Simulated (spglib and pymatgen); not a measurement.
# Ba2InSbTe5: a form to analyse

Space group Pnma (No. 62); a = 14.0687 Å, b = 4.6472 Å, c = 20.6746 Å, α = 90.00°, β = 90.00°, γ = 90.00°

```csv
atom,site,symmetry,x,y,z
Ba,4c,.m.,0.0504,0.7500,0.3660
Ba,4c,.m.,0.0735,0.2500,0.8749
In,4c,.m.,0.1784,0.2500,0.1817
Sb,4c,.m.,0.2312,0.2500,0.5338
Te,4c,.m.,0.0011,0.2500,0.2438
Te,4c,.m.,0.1051,0.2500,0.0514
Te,4c,.m.,0.2403,0.2500,0.3945
Te,4c,.m.,0.4088,0.2500,0.0356
Te,4c,.m.,0.2081,0.2500,0.7059
```

List the spots of the zero-order Laue zone for the beam along [112].

one of each Friedel pair, out to 0.58 1/Å (kinematic intensities, thin crystal, no double diffraction; above 0.5 % of the strongest):

| hkl | g (1/Å) | d (Å) | I (%) |
|---|---|---|---|
| 4 0 -2 | 0.300 | 3.330 | 10 |
| 3 -1 -1 | 0.307 | 3.260 | 100 |
| 3 1 -2 | 0.318 | 3.145 | 1.6 |
| 5 -1 -2 | 0.427 | 2.344 | 6.2 |
| 5 1 -3 | 0.440 | 2.272 | 1.8 |
| 2 2 -2 | 0.463 | 2.158 | 0.6 |
| 7 -1 -3 | 0.561 | 1.782 | 8.0 |
| 7 1 -4 | 0.576 | 1.737 | 1.2 |

Coordinates from mp-1203298 of the Materials Project (computed, not measured). Analysis: spglib and pymatgen, 0.01 Å.
